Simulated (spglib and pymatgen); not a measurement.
Simulated powder pattern, Fe Kα, λ = 1.93735 Å (kinematic, ideal powder, no thermal factors, no anomalous dispersion; the 14 strongest lines at most, above 1 %, up to 2θ = 90°):

```
2θ (°)  I/Imax (%)
------  ----------
15.53           91
26.43           21
28.63          100
29.24           28
30.21           14
31.38           66
39.57           68
40.50           31
41.30           37
45.36           51
74.14           11
78.00           17
80.43           17
85.00           13
```

Task: To which candidate does the pattern belong?
(A) Li2CrFeO4, P2/m (No. 10), a = 5.1540 Å, b = 2.9743 Å, c = 5.1673 Å, α = γ = 90.00°, β = 109.51°
(B) Li3Cr(FeO3)2, C2/m (No. 12), a = 13.0372 Å, b = 2.9832 Å, c = 5.9865 Å, α = γ = 90.00°, β = 103.58°
(C) NaFe3(PO4)3, C2/c (No. 15), a = 11.7396 Å, b = 12.4575 Å, c = 6.5513 Å, α = γ = 90.00°, β = 114.01°
(D) NaCr2FeO8, C2/m (No. 12), a = 8.4815 Å, b = 5.4933 Å, c = 7.1757 Å, α = γ = 90.00°, β = 92.41°

Result: D, NaCr2FeO8, C2/m (No. 12), a = 8.4815 Å, b = 5.4933 Å, c = 7.1757 Å, α = γ = 90.00°, β = 92.41°

Other candidates: Li2CrFeO4, DFT-relaxed, Materials Project mp-755048; Li3Cr(FeO3)2, DFT-relaxed, Materials Project mp-756692; NaFe3(PO4)3, DFT-relaxed, Materials Project mp-556692.

Coordinates from mp-1210261 of the Materials Project (computed, not measured). By spglib and pymatgen, symprec 0.01 Å.
